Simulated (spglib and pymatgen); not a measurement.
Simulated powder pattern, Cu Kα, λ = 1.54184 Å (kinematic, ideal powder, no thermal factors, no anomalous dispersion; the 14 strongest lines at most, above 1 %, up to 2θ = 90°):

| 2θ (°) | I/Imax (%) |
|---|---|
| 15.34 | 31 |
| 17.74 | 31 |
| 25.18 | 20 |
| 29.62 | 88 |
| 30.97 | 15 |
| 35.91 | 83 |
| 39.26 | 15 |
| 44.37 | 14 |
| 47.22 | 48 |
| 51.70 | 100 |
| 64.55 | 15 |
| 72.60 | 15 |
| 76.14 | 14 |
| 87.17 | 17 |

Problem. Pick the candidate that matches the pattern.
A) TiSeS, P3m1 (No. 156), a = b = 3.4883 Å, c = 6.1819 Å, α = β = 90.00°, γ = 120.00°
B) Ti4GaS8, F-43m (No. 216), a = b = c = 10.0019 Å, α = β = γ = 90.00°
C) Lu(TiGa2)2, I4/mmm (No. 139), a = b = 6.6492 Å, c = 5.4271 Å, α = β = γ = 90.00°
D) Ti(CrS2)2, C2/m (No. 12), a = 13.0230 Å, b = 3.4700 Å, c = 6.1493 Å, α = γ = 90.00°, β = 117.71°

Solution. B, Ti4GaS8, F-43m (No. 216), a = b = c = 10.0019 Å, α = β = γ = 90.00°

Other candidates: Ti(CrS2)2, DFT-relaxed, Materials Project mp-1078058; Lu(TiGa2)2, DFT-relaxed, Materials Project mp-1025335; TiSeS, DFT-relaxed, Materials Project mp-1216698.

Structure: Materials Project mp-1104320, relaxed with DFT. By spglib and pymatgen, symprec 0.01 Å.
